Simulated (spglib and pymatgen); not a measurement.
A powder of Ba₂InBrO₃ is tetragonal.

Simulated powder pattern, Mo Kα, λ = 0.71073 Å (kinematic, ideal powder, no thermal factors, no anomalous dispersion; the 18 strongest lines at most, above 1 %, up to 2θ = 45°):

```json
[
 {"2θ (°)": "5.18", "I/Imax (%)": "12"},
 {"2θ (°)": "12.25", "I/Imax (%)": "17"},
 {"2θ (°)": "13.38", "I/Imax (%)": "85"},
 {"2θ (°)": "14.05", "I/Imax (%)": "100"},
 {"2θ (°)": "16.07", "I/Imax (%)": "19"},
 {"2θ (°)": "16.95", "I/Imax (%)": "15"},
 {"2θ (°)": "18.96", "I/Imax (%)": "45"},
 {"2θ (°)": "22.65", "I/Imax (%)": "8.4"},
 {"2θ (°)": "22.91", "I/Imax (%)": "8.9"},
 {"2θ (°)": "23.68", "I/Imax (%)": "49"},
 {"2θ (°)": "24.95", "I/Imax (%)": "11"},
 {"2θ (°)": "26.95", "I/Imax (%)": "16"},
 {"2θ (°)": "27.10", "I/Imax (%)": "8.4"},
 {"2θ (°)": "30.20", "I/Imax (%)": "18"},
 {"2θ (°)": "30.34", "I/Imax (%)": "8.3"},
 {"2θ (°)": "30.51", "I/Imax (%)": "12"},
 {"2θ (°)": "36.17", "I/Imax (%)": "13"},
 {"2θ (°)": "41.15", "I/Imax (%)": "8.8"}
]
```

**Question.** What lattice and cell parameters give these lines?

**Answer.** Centring P, a = b = 4.3142 Å, c = 15.7332 Å, α = β = γ = 90.00°. Lines: 5.18° (002), 12.25° (103), 13.38° (110), 14.05° (104), 16.07° (105), 16.95° (114), 18.96° (200), 22.65° (117), 22.91° (108), 23.68° (214), 24.95° (215), 26.95° (220), 27.10° (119), 30.20° (310), 30.34° (209), 30.51° (304), 36.17° (324), 41.15° (414). The structure behind the pattern has space group P4/nmm, origin choice 1 (No. 129); the lines alone need not fix it.

The structure is the DFT-relaxed one (GGA, GGA+U or r2SCAN) of Materials Project entry mp-555212. By spglib and pymatgen, symprec 0.01 Å.
